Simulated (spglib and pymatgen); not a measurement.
An unreduced description of a crystal follows.

```xyz
9
Lattice="3.2046 -5.5506 0.0000 3.2046 5.5506 0.0000 3.2046 5.5506 4.8683" Properties=species:S:1:pos:R:3 pbc="T T T"
Cs     3.5110     5.4396     0.2666
Cs     3.5110     1.7392     2.1944
F      5.0047     8.2775     4.6976
F      6.7156     1.8645     2.6317
F      5.0047    -1.0989     2.6317
F      6.7156     5.3141     4.6976
F      5.2219     2.7269     4.6976
F      5.2219     4.4517     2.6317
Nb     6.7156     3.5893     3.6647
```

**Question.** What is the symmetry of this crystal? Give space group, standard cell and sites.

**Answer.** Trigonal, point group -3m, Pearson symbol hP9; the primitive cell holds 9 atoms. Sites, in one of the equivalent choices of origin:

Space group P-3m1 (No. 164); a = 6.4093 Å, b = 6.4093 Å, c = 4.8683 Å, α = 90.00°, β = 90.00°, γ = 120.00°

```json
[
 {"atom": "Cs", "site": "2d", "symmetry": "3m.", "x": "0.6667", "y": "0.3333", "z": "0.3020"},
 {"atom": "Nb", "site": "1a", "symmetry": "-3m.", "x": "0.0000", "y": "0.0000", "z": "0.0000"},
 {"atom": "F", "site": "6i", "symmetry": ".m.", "x": "0.1554", "y": "0.3107", "z": "0.2122"}
]
```

Structure: Materials Project mp-8995, relaxed with DFT. Worked out with spglib and pymatgen to 0.01 Å.
